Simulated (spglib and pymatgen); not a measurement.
An unreduced description of a crystal follows.

```xyz
23
Lattice="-0.6912 7.0339 -4.7677 -6.2957 7.3867 1.6470 2.9886 -7.2096 14.3386" Properties=species:S:1:pos:R:3 pbc="T T T"
Cd    -2.7422     4.0918     3.4668
Cd     0.4057     0.3985     2.6434
Cd     1.5544     0.3106     7.4288
Cd    -1.5934     4.0039     8.2523
Pd    -2.7169     8.7082    -2.4304
Pd    -3.7267     8.7612     2.8758
Pd    -1.7144     6.4001     2.3494
Pd    -2.0985     4.0563     0.7803
Pd    -2.4487     6.4563    -0.7099
Pd    -0.0861     1.6952     0.2538
Pd    -2.7243     6.4531     7.6556
Pd    -0.4626     1.5548     8.8490
Pd    -3.4586     6.5093     4.5964
Pd     1.9000    -3.2063     9.8127
Pd    -3.3858     4.1274     6.1534
Pd    -4.4611     8.8174    -0.1834
Pd     0.8975    -0.8982     5.0329
Pr     1.2046    -3.1531     6.9158
Pr    -2.4902     1.9446    10.9611
Pr    -0.0055    -0.9706    10.3112
Pr    -0.3932     3.9501    -1.6291
Pr    -0.9737     1.8586     5.5327
Pr    -4.5107     6.3251     1.4010
```

Question: Find the space group, the conventional cell and the occupied Wyckoff positions.

Answer: Cubic, point group m-3m, Pearson symbol cI46; the primitive cell holds 23 atoms. Sites, in one of the equivalent choices of origin:

Space group Im-3m (No. 229); a = b = c = 9.844 Å, α = β = γ = 90.00°

```tsv
atom	site	symmetry	x	y	z
Pr	12e	4m.m	0.0000	0.0000	0.3027
Cd	8c	.-3m	0.2500	0.2500	0.2500
Pd	24h	m.m2	0.0000	0.3402	0.3402
Pd	2a	m-3m	0.0000	0.0000	0.0000
```

Coordinates from mp-569508 of the Materials Project (computed, not measured). (spglib and pymatgen; tolerance 0.01 Å.)
